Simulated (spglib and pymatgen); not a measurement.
```cif
data_C6Mo4Sm4
_chemical_formula_sum 'Sm4 Mo4 C6'
_space_group_name_H-M_alt 'C2/m'
_space_group_IT_number 12
_space_group_name_Hall '-C 2y'
_cell_length_a 11.34679
_cell_length_b 3.45898
_cell_length_c 5.80690
_cell_angle_alpha 90.000
_cell_angle_beta 106.164
_cell_angle_gamma 90.000
loop_
_atom_site_label
_atom_site_type_symbol
_atom_site_symmetry_multiplicity
_atom_site_Wyckoff_symbol
_atom_site_fract_x
_atom_site_fract_y
_atom_site_fract_z
_atom_site_occupancy
Sm1 Sm 4 i 0.38958 0.00000 0.17565 1
Mo1 Mo 4 i 0.15272 0.00000 0.38393 1
C1 C 2 c 0.50000 0.50000 0.50000 1
C2 C 4 i 0.22380 0.50000 0.26761 1
```

Problem. Do the factor-group analysis of the Γ-point phonons.

Solution. Point group 2/m, 7 atoms in the primitive cell, 21 modes. Γ = 6Ag + 3Bg + 4Au + 8Bu. Acoustic: Au + 2Bu. IR active: 3Au + 6Bu. Raman active: 6Ag + 3Bg. Silent: none. (Labels as in phonopy's character tables, standard setting.)

Structure: Materials Project mp-13264, relaxed with DFT. Analysis: spglib and pymatgen, 0.01 Å.
